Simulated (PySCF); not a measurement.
Gas-phase reaction: 2 CHF + CH₂F = 3 F + C₃H₄ (allene)

Method: PySCF energies plus ideal-gas RRHO corrections (1 bar). † marks an energy on the PBE0/def2-TZVP geometry and frequencies; other levels use their own. Open shells (unrestricted): CH₂F (multiplicity 2), F (multiplicity 2, electronic degeneracy 6); the rest are closed-shell singlets. Spin-orbit splitting is ignored; it lowers the true energy and changes the entropy of F. B3LYP is the form with VWN-RPA correlation. CHF, CH₂F: computed as isolated molecules; such fragments, hydroxides, amides, oligomers or adducts are transient or little studied in the gas. The harmonic model lacks anharmonicity and excited electronic states, which grow with temperature; levels with a mode under 35 cm⁻¹ are left out.

ΔH° and ΔS° at 298 K: B3LYP/def2-TZVP† 159 kJ, 42 J/K; BLYP/def2-TZVP† 203 kJ, 42 J/K; PBE/def2-SVP 219 kJ, 42 J/K; PBE/def2-TZVP† 201 kJ, 42 J/K; r2SCAN/def2-TZVP† 145 kJ, 42 J/K; LDA/def2-TZVP† 319 kJ, 42 J/K.

Q: With the heat capacities included, give log10 K (1 bar) at 500, 600, 1200, 1800, 2500 K from B3LYP/def2-TZVP†, BLYP/def2-TZVP†, PBE/def2-SVP, PBE/def2-TZVP†, r2SCAN/def2-TZVP†, LDA/def2-TZVP†.

A: 
```
T (K)  B3LYP/def2-TZVP†  BLYP/def2-TZVP†  PBE/def2-SVP  PBE/def2-TZVP†  r2SCAN/def2-TZVP†  LDA/def2-TZVP†
-----  ----------------  ---------------  ------------  --------------  -----------------  --------------
500               -14.4            -19.0         -20.6           -18.8              -12.9           -31.1
600               -11.5            -15.4         -16.8           -15.2              -10.3           -25.5
1200               -4.2             -6.2          -6.8            -6.1               -3.6           -11.2
1800               -1.6             -2.9          -3.3            -2.9               -1.2            -6.3
2500               -0.1             -1.0          -1.3            -1.0                0.2            -3.4
```
